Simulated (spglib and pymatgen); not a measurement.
```cif
data_Li18O18Te3
_chemical_formula_sum 'Li18 Te3 O18'
_space_group_name_H-M_alt 'R-3 :H'
_space_group_IT_number 148
_space_group_name_Hall '-R 3'
_cell_length_a 7.85760
_cell_length_b 7.85760
_cell_length_c 6.92966
_cell_angle_alpha 90.000
_cell_angle_beta 90.000
_cell_angle_gamma 120.000
loop_
_atom_site_label
_atom_site_type_symbol
_atom_site_symmetry_multiplicity
_atom_site_Wyckoff_symbol
_atom_site_fract_x
_atom_site_fract_y
_atom_site_fract_z
_atom_site_occupancy
Li1 Li 18 f 0.39877 0.09213 0.00770 1
Te1 Te 3 a 0.00000 0.00000 0.00000 1
O1 O 18 f 0.06075 0.22426 0.15987 1
```

Problem. With the formal charges Li +1, Te +6, O -2, give the electrostatic site potentials and the Ewald energy per formula unit.

Solution. Ewald energy -376.14 eV per Li6TeO6 (-36292 kJ/mol). Potentials: Li (18f) -15.37 V, Te (3a) -57.82 V, O (18f) 26.10 V (zero of potential: the cell average). This is the point-charge term alone, without repulsion, polarisation or covalency.

Coordinates from mp-7941 of the Materials Project (computed, not measured). Analysis: spglib and pymatgen, 0.01 Å.
